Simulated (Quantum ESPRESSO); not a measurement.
```yaml
crystal:
  lattice:
    - [0.00000, 5.31407, 5.31407]
    - [5.31407, 0.00000, 5.31407]
    - [5.31407, 5.31407, 0.00000]
  atoms:
    - { symbol: Rb, position: [0.75000, 0.75000, 0.75000] }
    - { symbol: Rb, position: [0.25000, 0.25000, 0.25000] }
    - { symbol: Li, position: [0.50000, 0.50000, 0.50000] }
    - { symbol: Bi, position: [0.00000, 0.00000, 0.00000] }
    - { symbol: Cl, position: [0.74454, 0.25546, 0.25546] }
    - { symbol: Cl, position: [0.25546, 0.74454, 0.74454] }
    - { symbol: Cl, position: [0.25546, 0.74454, 0.25546] }
    - { symbol: Cl, position: [0.74454, 0.25546, 0.74454] }
    - { symbol: Cl, position: [0.25546, 0.25546, 0.74454] }
    - { symbol: Cl, position: [0.74454, 0.74454, 0.25546] }
```
Geometry: a computed entry of the Materials Project; it was not checked against measured cells. It is Rb2LiBiCl6 in Fm-3m; whether this form has been observed was not checked. Stability against distortions was not tested.

A lattice sum over point charges, one formal value an element (Rb +1, Li +1, Bi +3, Cl -1), with no Sternheimer factor, costs far less than a self-consistent run. Taken along the main axis of each site's self-consistent tensor, it gives:

| site | V along that axis, point charges (a.u.) |
|---|---|
| Cl (atoms 5, 6, 7, 8, 9, 10) | 0.040 |

**Question.** How do the values of the PAW reconstruction of the field gradient on a scalar-relativistic PBE ground state (a modified build of Quantum ESPRESSO, JTH datasets) compare?

**Answer.** 
| site | Vzz, PAW (a.u.) | PAW over point charges |
|---|---|---|
| Cl | 1.046 | 26 |
  Cores are frozen. Against all-electron runs on small test molecules, this scheme's |Vzz| missed by −3 to −9 % on Cl.
